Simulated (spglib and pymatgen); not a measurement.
Simulated powder pattern, Cu Kα1, λ = 1.54056 Å (kinematic, ideal powder, no thermal factors, no anomalous dispersion; the 14 strongest lines at most, above 1 %, up to 2θ = 90°):

```csv
2θ (°),I/Imax (%)
20.32,35
20.99,54
22.26,100
23.35,88
27.60,17
35.34,42
36.85,27
38.92,23
41.46,54
42.17,18
42.79,17
56.16,15
56.61,21
56.66,15
```

Problem. To which candidate does the pattern belong?
A) Rb, I4₁/amd, origin choice 1 (No. 141), a = b = 4.7580 Å, c = 16.9773 Å, α = β = γ = 90.00°
B) Rb, R-3m, hexagonal axes (No. 166), a = b = 5.0753 Å, c = 38.0667 Å, α = β = 90.00°, γ = 120.00°
C) Rb, Fm-3m (No. 225), a = b = c = 7.2798 Å, α = β = γ = 90.00°
D) Rb, I4/mmm (No. 139), a = b = 5.0683 Å, c = 7.4497 Å, α = β = γ = 90.00°

Solution. B, Rb, R-3m, hexagonal axes (No. 166), a = b = 5.0753 Å, c = 38.0667 Å, α = β = 90.00°, γ = 120.00°

Other candidates: Rb, DFT-relaxed, Materials Project mp-12628; Rb, DFT-relaxed, Materials Project mp-975519; Rb, DFT-relaxed, Materials Project mp-639736.

Structure: Materials Project mp-867126, relaxed with DFT. By spglib and pymatgen, symprec 0.01 Å.
